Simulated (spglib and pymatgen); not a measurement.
# AlSb$_{5}$Se$_{5}$Cl$_{4}$ in P-1

```cif
data_Al2Cl8Sb10Se10
_chemical_formula_sum 'Al2 Sb10 Se10 Cl8'
_space_group_name_H-M_alt 'P-1'
_space_group_IT_number 2
_space_group_name_Hall '-P 1'
_cell_length_a 9.70192
_cell_length_b 9.83934
_cell_length_c 11.94593
_cell_angle_alpha 104.072
_cell_angle_beta 110.256
_cell_angle_gamma 99.741
loop_
_atom_site_label
_atom_site_type_symbol
_atom_site_symmetry_multiplicity
_atom_site_Wyckoff_symbol
_atom_site_fract_x
_atom_site_fract_y
_atom_site_fract_z
_atom_site_occupancy
Al1 Al 2 i 0.07420 0.37680 0.69950 1
Sb1 Sb 2 i 0.21930 0.76740 0.06100 1
Sb2 Sb 2 i 0.09520 0.97480 0.19130 1
Sb3 Sb 2 i 0.42170 0.18600 0.08470 1
Sb4 Sb 2 i 0.57520 0.11950 0.31470 1
Sb5 Sb 2 i 0.29770 0.37740 0.41520 1
Se1 Se 2 i 0.72040 0.07830 0.07650 1
Se2 Se 2 i 0.50180 0.16210 0.77300 1
Se3 Se 2 i 0.15510 0.19380 0.11100 1
Se4 Se 2 i 0.35710 0.11080 0.40420 1
Se5 Se 2 i 0.50450 0.48550 0.34480 1
Cl1 Cl 2 i 0.16130 0.67430 0.31680 1
Cl2 Cl 2 i 0.09500 0.20520 0.56100 1
Cl3 Cl 2 i 0.12370 0.58510 0.67040 1
Cl4 Cl 2 i 0.77260 0.60670 0.11410 1
```

### Question
Do the factor-group analysis of the Γ-point phonons.

### Answer
Point group -1, 30 atoms in the primitive cell, 90 modes. Γ = 45Ag + 45Au. Acoustic: 3Au. IR active: 42Au. Raman active: 45Ag. Silent: none. (Labels as in phonopy's character tables, standard setting.)

The structure is the DFT-relaxed one (GGA, GGA+U or r2SCAN) of Materials Project entry mp-1192837. (spglib and pymatgen; tolerance 0.01 Å.)
